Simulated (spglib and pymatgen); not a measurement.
Space group Pnma (No. 62); a = 13.839 Å, b = 4.075 Å, c = 13.831 Å, α = β = γ = 90.00°

| atom | site | symmetry | x | y | z |
|---|---|---|---|---|---|
| Yb | 4c | .m. | 0.0837 | 0.2500 | 0.4018 |
| Yb | 4c | .m. | 0.0905 | 0.2500 | 0.9084 |
| Pb | 4c | .m. | 0.2341 | 0.2500 | 0.6736 |
| Se | 4c | .m. | 0.3761 | 0.2500 | 0.0479 |
| Se | 4c | .m. | 0.2791 | 0.2500 | 0.3377 |
| Se | 4c | .m. | 0.0702 | 0.2500 | 0.1214 |
| Se | 4c | .m. | 0.0086 | 0.2500 | 0.7173 |

All Pb atoms are moved by 0.15 Å along [100], the rest is kept.

### Question
Which space group has the crystal after this change?

### Answer
Orthorhombic, point group mm2 (order 4, from 8), Pearson symbol oP28. (No energy is implied.) Sites in one of the equivalent settings:

Space group Pmc2₁ (No. 26); a = 4.075 Å, b = 13.831 Å, c = 13.839 Å, α = β = γ = 90.00°

```csv
atom,site,symmetry,x,y,z
Yb,2b,m..,0.5000,0.6518,0.4163
Yb,2a,m..,0.0000,0.1518,0.0837
Yb,2b,m..,0.5000,0.1584,0.4095
Yb,2a,m..,0.0000,0.6584,0.0905
Pb,2b,m..,0.5000,0.0764,0.7767
Pb,2a,m..,0.0000,0.4236,0.2449
Se,2b,m..,0.5000,0.2979,0.1239
Se,2a,m..,0.0000,0.2021,0.8761
Se,2b,m..,0.5000,0.5877,0.2209
Se,2a,m..,0.0000,0.0877,0.2791
Se,2b,m..,0.5000,0.3714,0.4298
Se,2a,m..,0.0000,0.1286,0.5702
Se,2b,m..,0.5000,0.0327,0.9914
Se,2a,m..,0.0000,0.4673,0.0086
```

Structure: Materials Project mp-1194123, relaxed with DFT. Worked out with spglib and pymatgen to 0.01 Å.
